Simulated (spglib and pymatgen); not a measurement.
```cif
data_La16Rh12
_chemical_formula_sum 'La16 Rh12'
_space_group_name_H-M_alt 'I-43d'
_space_group_IT_number 220
_space_group_name_Hall 'I -4bd 2c 3'
_cell_length_a 8.98537
_cell_length_b 8.98537
_cell_length_c 8.98537
_cell_angle_alpha 90.000
_cell_angle_beta 90.000
_cell_angle_gamma 90.000
loop_
_atom_site_label
_atom_site_type_symbol
_atom_site_symmetry_multiplicity
_atom_site_Wyckoff_symbol
_atom_site_fract_x
_atom_site_fract_y
_atom_site_fract_z
_atom_site_occupancy
La1 La 16 c 0.19617 0.19617 0.19617 1
Rh1 Rh 12 b 0.12500 0.50000 0.25000 1
```

Decompose the zone-centre vibrations into irreducible representations and say which are IR or Raman active.

Point group -43m, 14 atoms in the primitive cell, 42 modes. Γ = A1 + 2A2 + 3E + 5T1 + 6T2. Acoustic: T2. IR active: 5T2. Raman active: A1 + 3E + 5T2. Silent: 2A2 + 5T1. (Labels as in phonopy's character tables, standard setting.)

Coordinates from mp-626 of the Materials Project (computed, not measured). By spglib and pymatgen, symprec 0.01 Å.
